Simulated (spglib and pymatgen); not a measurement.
Ba4Mg(SiN3)2 in Fddd

Space group Fddd, origin choice 1 (No. 70); a = 7.9728 Å, b = 11.4873 Å, c = 20.6038 Å, α = β = γ = 90.00°

```csv
atom,site,symmetry,x,y,z
Ba,16g,..2,0.0000,0.0000,0.1500
Ba,16g,..2,0.0000,0.0000,0.3314
Mg,8b,222,0.5000,0.5000,0.5000
Si,16e,2..,0.1578,0.0000,0.0000
N,32h,1,0.2891,0.0043,0.0681
N,16f,.2.,0.0000,0.1150,0.0000
```

Do the factor-group analysis of the Γ-point phonons.

Point group mmm, 26 atoms in the primitive cell, 78 modes. Γ = 7Ag + 10B1g + 11B2g + 11B3g + 7Au + 10B1u + 11B2u + 11B3u. Acoustic: B1u + B2u + B3u. IR active: 9B1u + 10B2u + 10B3u. Raman active: 7Ag + 10B1g + 11B2g + 11B3g. Silent: 7Au. (Labels as in phonopy's character tables, standard setting.)

The structure is the DFT-relaxed one (GGA, GGA+U or r2SCAN) of Materials Project entry mp-1019517. By spglib and pymatgen, symprec 0.01 Å.
